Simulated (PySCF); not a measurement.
Gas-phase reaction: 2 BrF + H₂O → Br₂ + O + 2 HF

Method: PySCF energies plus ideal-gas RRHO corrections (1 bar). † marks an energy on the PBE0/def2-TZVP geometry and frequencies; other levels use their own. CCSD(T) freezes the core. 6-31G* has spherical d functions here. Open shells (unrestricted): O (multiplicity 3, electronic degeneracy 9); the rest are closed-shell singlets. Spin-orbit splitting is ignored; it lowers the true energy and changes the entropy of O. B3LYP is the form with VWN-RPA correlation. Br: all electrons, no relativistic terms. CCSD(T) isn't extrapolated to the basis-set limit; its ΔH°(298 K) is 37.3 kJ in def2-SVP and 70.4 kJ in def2-TZVPP. The harmonic model lacks anharmonicity and excited electronic states, which grow with temperature; levels with a mode under 35 cm⁻¹ are left out.

ΔH° and ΔS° at 298 K: B3LYP/6-31G* 129 kJ, 108 J/K; B3LYP/def2-TZVP† 106 kJ, 108 J/K; CCSD(T)/def2-SVP† 37 kJ, 108 J/K.

### Question
With the heat capacities included, give log10 K (1 bar) at 1000, 1200, 1400, 1800, 2000 K from B3LYP/6-31G*, B3LYP/def2-TZVP†, CCSD(T)/def2-SVP†.

### Answer
| T (K) | B3LYP/6-31G* | B3LYP/def2-TZVP† | CCSD(T)/def2-SVP† |
|---|---|---|---|
| 1000 | -0.8 | 0.4 | 4.0 |
| 1200 | 0.4 | 1.4 | 4.4 |
| 1400 | 1.2 | 2.1 | 4.7 |
| 1800 | 2.4 | 3.0 | 5.0 |
| 2000 | 2.8 | 3.4 | 5.2 |
